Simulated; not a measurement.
# Lattice dynamics of (ZnSe)1(CuBr)3 [001] superlattice, started as zinc blende

Aim: the vibrations of (ZnSe)1(CuBr)3 [001] superlattice, started as zinc blende, their spectra, and whether the structure is stable.

Method: DFT PBE, scalar-relativistic, plane waves, PAW.

The structure was built from a prototype and need not be the compound's stable phase.

## 1. Set-up

The structure is orthorhombic, space group Pmm2 (No. 25). Conventional cell: a = 4.020 Å, b = 4.020 Å, c = 11.370 Å, α = 90.00°, β = 90.00°, γ = 90.00°. Nearest to Br lie 4 Cu at 2.46 Å. Nearest to Br lie 2 Cu at 2.46 Å and 2 Zn at 2.46 Å. Nearest to Cu lie 2 Se at 2.46 Å and 2 Br at 2.46 Å. Nearest to Cu lie 4 Br at 2.46 Å. Cu has 4 Br at 2.46 Å nearest. Farther neighbours and most contacts between anions are not listed.

## 2. Rough relaxation

A rough relaxation comes first, because large forces or stress need no tight tolerances yet.

Contents of input.yaml:

```yaml
crystal:
  lattice:
    - [2.8425, 2.8425, 0.0]
    - [-2.8425, 2.8425, 0.0]
    - [0.0, 0.0, 11.37]
  atoms:
    - { symbol: Br, position: [1.0, 0.5, 0.375] }
    - { symbol: Br, position: [0.5, 1.0, 0.625] }
    - { symbol: Br, position: [1.0, 0.5, 0.875] }
    - { symbol: Cu, position: [0.5, 0.5, 0.25] }
    - { symbol: Cu, position: [0.0, 0.0, 0.5] }
    - { symbol: Cu, position: [0.5, 0.5, 0.75] }
    - { symbol: Se, position: [0.5, 1.0, 0.125] }
    - { symbol: Zn, position: [0.0, 0.0, 0.0] }
kpoints:
  mp_grid: { grid: [6, 6, 2] }
hamiltonian:
  xc: pbe
scf:
  occupations: { method: gaussian, width: 0.1 }
output:
  forces: true
  stress: true
  eigenvalues: true
relax:
  adjacent_minimum: "off"
  f_tol: 0.05
  max_steps: 80
  cell: { stress_tol: 0.5 }
```

Command:

```console
dft run input.yaml --threads 8 --pin off --max-ram 14336MiB --backend cpu --events-out ev --progress --plain --runs-dir out
```

Numbers of over 12 decimals in the logs are rounded to 6 here.

What it wrote:

```text
The last accepted step is kept in <dir> (removed where the run ends without a failure and the disk answers)
Engine: dft, x86_64-unknown-linux-gnu
Pseudopotentials: kind: paw
Pseudopotential: Br, paw, valence charge 7, recommended cutoff 420 eV (normal), Br.paw
Pseudopotential: Cu, paw, valence charge 19, recommended cutoff 420 eV (normal), Cu.paw
[...]
- [0, 0, 11.412885]
  atoms:
    - { symbol: Br, position: [1.0, 0.500000, 0.376513] }
    - { symbol: Br, position: [0.5, 1.000000, 0.624183] }
    - { symbol: Br, position: [1.0, 0.500000, 0.871370] }
    - { symbol: Cu, position: [0.500000, 0.500000, 0.237109] }
    - { symbol: Cu, position: [0, 0, 0.493900] }
    - { symbol: Cu, position: [0.500000, 0.500000, 0.742854] }
    - { symbol: Se, position: [0.5, 1.000000, 0.132062] }
    - { symbol: Zn, position: [0, 0, 0.022009] }
[key lines of the parts left out:]
SCF converged after 7 iterations
Free energy (F): -37015.926624 eV
Fermi energy:    6.921860 eV
P = ⅓ Tr σ = -0.0334 GPa (-0.334 kbar)
```

It took 30 s on 8 threads of Intel Xeon Platinum 8175M at 2.50GHz (Skylake/Cascade Lake), shared host; peak memory 1 GiB.

This run has no spin polarisation, although Cu can carry a moment.

The steps of the relaxation:

| step | energy less that of the first step (eV) | largest force component (eV/Å) | pressure (GPa) | volume (Å³) |
| --- | --- | --- | --- | --- |
| 1 | 0.0000 | 1.6126 | 1.25 | 183.73 |
| 2 | -0.2227 | 0.5729 | 0.54 | 186.80 |
| 3 | -0.2843 | 0.1568 | 0.14 | 189.30 |
| 4 | -0.2909 | 0.0480 | -0.02 | 190.35 |
| 5* | -0.2929 | 0.0480 | -0.03 | 190.35 |

Relaxation steps marked * repeat the geometry before them on a plane-wave basis chosen anew for their cell, so energy and pressure can jump there.

Forces are held to the 4 operations that the run works with; a distortion that breaks them can't arise in this run.

| conventional cell, symmetrised | before | after | change |
| --- | --- | --- | --- |
| a (Å) | 4.020 | 4.059 | +1.0 % |
| b (Å) | 4.020 | 4.109 | +2.2 % |
| c (Å) | 11.370 | 11.413 | +0.4 % |
| volume (Å³/atom) | 22.97 | 23.79 | +3.6 % |

The atoms that moved most (Å, as changes of fractional coordinates times the final cell):

| atom | dx | dy | dz | length |
| --- | --- | --- | --- | --- |
| Zn8 | 0.000 | 0.000 | 0.251 | 0.251 |
| Cu4 | 0.000 | 0.000 | -0.147 | 0.147 |
| Cu6 | 0.000 | 0.000 | -0.082 | 0.082 |
| Se7 | 0.000 | 0.000 | 0.081 | 0.081 |
| Cu5 | 0.000 | 0.000 | -0.070 | 0.070 |
| Br3 | 0.000 | 0.000 | -0.041 | 0.041 |
| Br1 | 0.000 | 0.000 | 0.017 | 0.017 |
| Br2 | 0.000 | 0.000 | -0.009 | 0.009 |

Final coordinates:

```cif
data_structure
_symmetry_space_group_name_H-M 'P 1'
_symmetry_Int_Tables_number 1
_cell_length_a 4.0587
_cell_length_b 4.1093
_cell_length_c 11.4129
_cell_angle_alpha 90.000
_cell_angle_beta 90.000
_cell_angle_gamma 90.000
_cell_volume 190.35
loop_
_atom_site_label
_atom_site_type_symbol
_atom_site_fract_x
_atom_site_fract_y
_atom_site_fract_z
_atom_site_occupancy
Br1 Br 0.00000 0.50000 0.37651 1
Br2 Br 0.50000 0.00000 0.62418 1
Br3 Br 0.00000 0.50000 0.87137 1
Cu4 Cu 0.50000 0.50000 0.23711 1
Cu5 Cu 0.00000 0.00000 0.49390 1
Cu6 Cu 0.50000 0.50000 0.74285 1
Se7 Se 0.50000 0.00000 0.13206 1
Zn8 Zn 0.00000 0.00000 0.02201 1
```

This step gave:

- pressure: -0.03339 GPa
- volume per atom: 23.79 Å³
- gap on the k-mesh: 0.1327 eV
- direct gap on mesh: 0.1327 eV

In this step the volume went from 22.97 to 23.79 Å³/atom.

## 3. Bringing the structure to rest

Harmonic phonons are second derivatives at a point where the forces vanish, and they are wanted at zero stress, so atoms and cell are relaxed first.

Contents of input.yaml:

```yaml
crystal:
  lattice:
    - [2.8699628793, 2.8699628793, 0.0]
    - [-2.9056882744, 2.9056882744, 0.0]
    - [0.0, 0.0, 11.4128851997]
  atoms:
    - { symbol: Br, position: [1.0, 0.5, 0.376513014] }
    - { symbol: Br, position: [0.5, 1.0, 0.6241828014] }
    - { symbol: Br, position: [1.0, 0.5, 0.8713699718] }
    - { symbol: Cu, position: [0.5, 0.5, 0.2371087204] }
    - { symbol: Cu, position: [0.0, 0.0, 0.4939001369] }
    - { symbol: Cu, position: [0.5, 0.5, 0.7428544253] }
    - { symbol: Se, position: [0.5, 1.0, 0.1320619125] }
    - { symbol: Zn, position: [0.0, 0.0, 0.0220090177] }
kpoints:
  mp_grid: { grid: [8, 8, 4] }
hamiltonian:
  xc: pbe
scf:
  occupations: { method: gaussian, width: 0.01 }
output:
  forces: true
  stress: true
  eigenvalues: true
  write_density: true
  write_potential: true
  elf: true
  volumetric_format: npy
relax:
  adjacent_minimum: "off"
  f_tol: 0.005
  max_steps: 80
  cell: { stress_tol: 0.05 }
```

What it wrote:

```text
[...]
Crystal: 8 atoms, lattice volume = 190.349 Å³
Basis set: ecut = 420 eV, 3719 PW (Γ), exchange–correlation on 60×60×160 points (8 copies of the dense FFT grid, shifted against one another)
Bands: 64, of which v1, the nominal top of the filled ones, is band 53 counted from 1 (52 counted from 0)
Symmetry: 4 space group operations
[...]
k-points: 75 of 256 (time reversal used)
[...]
SCF iter   1: F=—  HF=-37015.934584 eV  |F-HF|=—  |Δ(HF+E_count)|=         —  Δρ=1.97e-3  dr2=2.39e-2  ethr=1.77e-3  ⟨swp⟩=6.9  Hψ=19564  notcnv=0  defer=24
[...]
SCF iter  11: F=-37015.931240 eV  HF=-37015.931240 eV  |F-HF|=2.53e-8  |Δ(HF+E_count)|=   1.63e-8  Δρ=4.73e-6  dr2=3.59e-8  ethr=9.43e-11  ⟨swp⟩=15.4  Hψ=36220  notcnv=0
SCF 1 converged in 11 iterations: F = -37015.931240 eV  dr2 = 3.59e-8
[...]
relax step   1: F+E_penalty+E_count = -37015.93124014 eV  Δ(F+E_penalty+E_count) = +0.000e0 eV  max|allowed force component| = 4.900e-2 eV/Å  Δτ_max = 0.0000 Å  P = -0.047 GPa  Ω = 190.349 Å³  (11 SCF iters, dr2 threshold 1.00e-7 eV, accepted)
Crystal: 8 atoms, lattice volume = 190.185 Å³
Basis set: ecut = 420 eV, 3703 PW (Γ), exchange–correlation on 60×60×160 points (8 copies of the dense FFT grid, shifted against one another)
[...]
SCF iter   6: F=-37015.932056 eV  HF=-37015.932056 eV  |F-HF|=6.01e-8  |Δ(HF+E_count)|=   3.07e-7  Δρ=9.33e-6  dr2=1.48e-7  ethr=1.42e-10  ⟨swp⟩=8.4  Hψ=36837  notcnv=0
SCF 2 converged in 6 iterations: F = -37015.932056 eV  dr2 = 1.48e-7
relax step   2: F+E_penalty+E_count = -37015.93205643 eV  Δ(F+E_penalty+E_count) = -8.163e-4 eV  max|allowed force component| = 3.970e-2 eV/Å  Δτ_max = 0.0051 Å  P = -0.012 GPa  Ω = 190.185 Å³  energy of the carried Pulay correction = +5.036e-5 eV  (6 SCF iters, dr2 threshold 1.50e-7 eV, accepted)
Crystal: 8 atoms, lattice volume = 190.320 Å³
Basis set: ecut = 420 eV, 3711 PW (Γ), exchange–correlation on 60×60×160 points (8 copies of the dense FFT grid, shifted against one another)
[...]
SCF iter   8: F=-37015.933091 eV  HF=-37015.933091 eV  |F-HF|=1.14e-9  |Δ(HF+E_count)|=   5.05e-8  Δρ=4.78e-6  dr2=4.40e-8  ethr=9.29e-11  ⟨swp⟩=9.9  Hψ=32261  notcnv=0
SCF 3 converged in 8 iterations: F = -37015.933091 eV  dr2 = 4.40e-8
relax step   3: F+E_penalty+E_count = -37015.93309088 eV  Δ(F+E_penalty+E_count) = -1.034e-3 eV  max|allowed force component| = 1.178e-2 eV/Å  Δτ_max = 0.0140 Å  P = -0.010 GPa  Ω = 190.320 Å³  energy of the carried Pulay correction = +9.034e-6 eV  (8 SCF iters, dr2 threshold 9.85e-8 eV, accepted)
[...]
relax step   4: F+E_penalty+E_count = -37015.93307293 eV  Δ(F+E_penalty+E_count) = +1.794e-5 eV  max|allowed force component| = 1.891e-2 eV/Å  Δτ_max = 0.0071 Å  P = -0.004 GPa  Ω = 190.275 Å³  energy of the carried Pulay correction = +2.263e-5 eV  (9 SCF iters, dr2 threshold 8.68e-9 eV, rejected (line search))
[...]
relax step   5: F+E_penalty+E_count = -37015.93314001 eV  Δ(F+E_penalty+E_count) = -4.913e-5 eV  max|allowed force component| = 9.851e-4 eV/Å  Δτ_max = 0.0029 Å  P = +0.001 GPa  Ω = 190.252 Å³  energy of the carried Pulay correction = +2.967e-5 eV  (11 SCF iters, accepted)
[...]
SCF iter   8: F=-37015.933124 eV  HF=-37015.933124 eV  |F-HF|=1.46e-11  |Δ(HF+E_count)|=  2.04e-10  Δρ=1.03e-7  dr2=1.32e-11  ethr=1.00e-12  ⟨swp⟩=7.0  Hψ=23251  notcnv=0
SCF 6 converged in 8 iterations: F = -37015.933124 eV  dr2 = 1.32e-11
relax step   6: F+E_penalty+E_count = -37015.93312415 eV  Δ(F+E_penalty+E_count) = +1.586e-5 eV  max|allowed force component| = 9.955e-4 eV/Å  Δτ_max = 0.0000 Å  P = +0.001 GPa  Ω = 190.252 Å³  stress off target by 3.46e-3 GPa  SCF on the basis re-selected at this cell (its energy is not comparable with the rows above)  (8 SCF iters)
basis re-selected at this cell: Δ(F+E_penalty+E_count) = +1.586e-5 eV, ΔP = -0.000 GPa vs the last step (what re-selecting the basis moved, of the pressure what is left beyond the Pulay correction that the steps carried, after the strain that the cell walked since its last selection, with what the two solves' SCF thresholds leave and, on support functions, any second-order correction that the steps lacked; it is no m [...]
SCF converged after 8 iterations
Free energy (F): -37015.933124 eV
[...]
Internal energy: -37015.933124 eV  (E = F + TS)
E sigma→0 (E₀):  -37015.933124 eV
Fermi energy:    6.903703 eV
[...]
--- Forces (eV/Å), atoms counted from 1 ---
  atom   1  Br    -0.00000000    -0.00000000    -0.00018127
  atom   2  Br    -0.00000000     0.00000000     0.00027438
  atom   3  Br    -0.00000000     0.00000000    -0.00091233
  atom   4  Cu     0.00000000     0.00000000    -0.00051549
  atom   5  Cu     0.00000000     0.00000000    -0.00009184
  atom   6  Cu     0.00000000     0.00000000    -0.00016080
  atom   7  Se     0.00000000    -0.00000000     0.00099553
  atom   8  Zn     0.00000000    -0.00000000     0.00059206
  max |Σ_I F_I| component: 2.49e-7 eV/Å
--- Stress (GPa, compression-positive) ---
        0.000413      -0.002401       0.000000
       -0.002401       0.000413       0.000000
        0.000000       0.000000       0.003465
  P = ⅓ Tr σ = 0.0014 GPa (0.014 kbar)
--- Band table (eV; the first three rows and the last of 75) ---
  k-point 0: bands = [... 49 lower, 6.1739, 6.4975, 6.5998, 6.8278, 6.9796, 9.0607, 9.3625, 9.8509, ... 7 higher]
  k-point 1: bands = [... 49 lower, 6.2185, 6.3649, 6.4629, 6.7991, 7.3729, 8.7894, 9.3556, 9.8665, ... 7 higher]
  k-point 2: bands = [... 49 lower, 6.2040, 6.2644, 6.4193, 6.7667, 7.8201, 8.3675, 9.3688, 9.9071, ... 7 higher]
  k-point 74: bands = [... 49 lower, 5.4619, 5.5482, 5.7234, 5.8054, 9.2765, 9.4408, 10.3394, 10.4314, ... 7 higher]
--- Relaxed structure (5 steps of the walk, 4 accepted, 1 SCFs on fresh bases) ---
[...]
cell:  # Å, volume = 190.2521 Å³
    - [2.867667, 2.867667, 0]
    - [-2.916527, 2.916527, 0]
    - [0.0, 0, 11.373783]
  atoms:
    - { symbol: Br, position: [1.0, 0.5, 0.377670] }
    - { symbol: Br, position: [0.500000, 1.000000, 0.625443] }
    - { symbol: Br, position: [1.0, 0.5, 0.872576] }
    - { symbol: Cu, position: [0.5, 0.500000, 0.235435] }
    - { symbol: Cu, position: [0, 0, 0.492485] }
    - { symbol: Cu, position: [0.5, 0.500000, 0.741889] }
    - { symbol: Se, position: [0.500000, 1.000000, 0.132834] }
    - { symbol: Zn, position: [0, 0, 0.021669] }
```

Wall time 89 s (8 threads); peak memory 1.3 GiB; 11 min of CPU time.

The steps of the relaxation:

| step | energy less that of the first step (eV) | largest force component (eV/Å) | pressure (GPa) | volume (Å³) |
| --- | --- | --- | --- | --- |
| 1 | 0.0000 | 0.0490 | -0.05 | 190.35 |
| 2 | -0.0008 | 0.0397 | -0.01 | 190.18 |
| 3 | -0.0019 | 0.0118 | -0.01 | 190.32 |
| 4 | -0.0018 | 0.0189 | 0.00 | 190.28 |
| 5 | -0.0019 | 0.0010 | 0.00 | 190.25 |
| 6* | -0.0019 | 0.0010 | 0.00 | 190.25 |

Relaxation steps marked * repeat the geometry before them on a plane-wave basis chosen anew for their cell, so energy and pressure can jump there. Relaxation step 4 was tried and not accepted.

Forces are held to the 4 operations that the run works with; a distortion that breaks them can't arise in this run.

| conventional cell, symmetrised | before | after | change |
| --- | --- | --- | --- |
| a (Å) | 4.059 | 4.055 | -0.1 % |
| b (Å) | 4.109 | 4.125 | +0.4 % |
| c (Å) | 11.413 | 11.374 | -0.3 % |
| volume (Å³/atom) | 23.79 | 23.78 | -0.1 % |

The atoms that moved most (Å, as changes of fractional coordinates times the final cell):

| atom | dx | dy | dz | length |
| --- | --- | --- | --- | --- |
| Cu4 | 0.000 | 0.000 | -0.019 | 0.019 |
| Cu5 | 0.000 | 0.000 | -0.016 | 0.016 |
| Br2 | 0.000 | 0.000 | 0.014 | 0.014 |
| Br3 | 0.000 | 0.000 | 0.014 | 0.014 |
| Br1 | 0.000 | 0.000 | 0.013 | 0.013 |
| Cu6 | 0.000 | 0.000 | -0.011 | 0.011 |
| Se7 | 0.000 | 0.000 | 0.009 | 0.009 |

Numbers from this step:

```yaml
pressure: 0.001431 GPa
gap_on_the_k_mesh: 0.1518 eV
volume_per_atom: 23.78 Å³
direct_gap_on_mesh: 0.1518 eV
```

Electrostatic potential energy in the ac plane at fractional y = 0.000, with atoms of Br and Cu and Se and Zn within 0.2 Å of it. With pseudopotentials it is smooth inside the atoms' cores, unlike the true potential.

Ten even steps from '0' (-45 eV) to '9' (11 eV), each cell a mean:
```
34689999999854
88899999999988
99999999999999
99999999999999
99999999999999
99999999999999
99999988899999
99997411258999
99984000007999
99985100027999
45788754578864
00379999998620
00479999999720
45899999999875
99999999999999
99999999999999
99999999999999
99999999999999
99999877789999
99997566668999
99985678756899
66886567657876
12578766788632
01479999998631
```
Columns run along a (4.1 Å; values clipped at the 3rd and 97th percentile), rows up along c (11.4 Å). Atoms in or near the plane, at fractional coordinates: Br at (0.50, 0.63), Cu at (0.00, 0.49), Se at (0.50, 0.13), Zn at (0.00, 0.02).

Valence density in the ac plane at fractional y = 0.000, with atoms of Br and Cu and Se and Zn within 0.2 Å of it. It is the smooth field of the valence electrons, not physical close to the nuclei.

Ten steps, logarithmic in the rise over the least value, from '0' (0 e/Å³) to '9' (39 e/Å³), each cell a mean:
```
43100000000124
10000000000000
00000000000000
00000000000000
00000000000000
00000000000000
00000111110000
00001222221000
00012211222100
00112222222100
43111222221124
98410011001268
98410000000258
43100000000023
00000000000000
00000000000000
00000000000000
00000000000000
00000112110000
00011356531000
00012589742100
21112467532112
76211122211146
97311000001258
```
Columns run along a (4.1 Å), rows up along c (11.4 Å). Atoms in or near the plane, at fractional coordinates: Br at (0.50, 0.63), Cu at (0.00, 0.49), Se at (0.50, 0.13), Zn at (0.00, 0.02).

ELF in the ac plane at fractional y = 0.000, with atoms of Br and Cu and Se and Zn within 0.2 Å of it. It is the smooth field of the valence electrons, not physical close to the nuclei.

Ten even steps from '0' (0.00) to '9' (0.86), each cell a mean:
```
01122222222211
11111000001111
00000000000000
00000000000000
00000000000000
00001334321000
00136788875300
01479976898620
01589600279831
11379832599621
22127999995212
85212467641136
85211111111236
22211000011122
11110000000111
00000000000000
00000011000000
00012455431000
00146788875310
01468876787621
12578721478732
12369865788522
00137888885310
00124667663200
```
Columns run along a (4.1 Å), rows up along c (11.4 Å). Atoms in or near the plane, at fractional coordinates: Br at (0.50, 0.63), Cu at (0.00, 0.49), Se at (0.50, 0.13), Zn at (0.00, 0.02).

In this step the volume went from 23.79 to 23.78 Å³/atom.

## 4. Tight relaxation

Phonons need a cell at rest on their own settings, so the relaxation is repeated with tight tolerances on forces and stress on the k mesh and occupations of the first response run.

Contents of input.yaml:

```yaml
crystal:
  lattice:
    - [2.8676665057, 2.8676665057, 0.0]
    - [-2.9165265508, 2.9165265508, 0.0]
    - [0.0, 0.0, 11.3737832981]
  atoms:
    - { symbol: Br, position: [1.0, 0.5, 0.3776695842] }
    - { symbol: Br, position: [0.5, 1.0, 0.6254432013] }
    - { symbol: Br, position: [1.0, 0.5, 0.8725756408] }
    - { symbol: Cu, position: [0.5, 0.5, 0.2354345983] }
    - { symbol: Cu, position: [0.0, 0.0, 0.4924848339] }
    - { symbol: Cu, position: [0.5, 0.5, 0.7418888701] }
    - { symbol: Se, position: [0.5, 1.0, 0.1328339283] }
    - { symbol: Zn, position: [0.0, 0.0, 0.021669343] }
kpoints:
  mp_grid: { grid: [8, 8, 4] }
hamiltonian:
  xc: pbe
scf:
  occupations: { method: gaussian, width: 0.01 }
output:
  forces: true
  stress: true
  eigenvalues: true
relax:
  adjacent_minimum: "off"
  f_tol: 0.001
  max_steps: 60
  cell: { stress_tol: 0.01 }
```

What it wrote:

```text
[...]
Crystal: 8 atoms, lattice volume = 190.252 Å³
Basis set: ecut = 420 eV, 3711 PW (Γ), exchange–correlation on 60×60×160 points (8 copies of the dense FFT grid, shifted against one another)
Bands: 64, of which v1, the nominal top of the filled ones, is band 53 counted from 1 (52 counted from 0)
Symmetry: 4 space group operations
[...]
- [0.0, 0, 11.374519]
  atoms:
    - { symbol: Br, position: [1.000000, 0.500000, 0.377669] }
    - { symbol: Br, position: [0.500000, 1.0, 0.625439] }
    - { symbol: Br, position: [1.000000, 0.500000, 0.872562] }
    - { symbol: Cu, position: [0.5, 0.500000, 0.235438] }
    - { symbol: Cu, position: [0, 0, 0.492479] }
    - { symbol: Cu, position: [0.5, 0.500000, 0.741876] }
    - { symbol: Se, position: [0.500000, 1.0, 0.132853] }
    - { symbol: Zn, position: [0, 0, 0.021683] }
[key lines of the parts left out:]
SCF converged after 7 iterations
Free energy (F): -37015.933124 eV
Fermi energy:    6.903131 eV
P = ⅓ Tr σ = 0.0002 GPa (0.002 kbar)
```

Wall time 52 s (8 threads); peak memory 1.3 GiB.

Little changed from the start: no atom moved by 0.005 Å and no cell edge by 0.1 %.

Numbers from this step:

```yaml
pressure: 2.11e-4 GPa
```

The largest force component left is 0.29 meV/Å and the pressure is 0.000 GPa, within the tolerances set. The cell now holds 23.78 Å³/atom.

[end of part 1 of 2]

[Logs are printed without paths, hosts, clocks, repeated set-up lines and the standing remarks that a program may print on its own settings, such as how far it seeks lower states.]

[Hosts, paths, dates, database ids (printed as entryN), source tags and the programs' standing remarks are cut or masked in the printed files.]
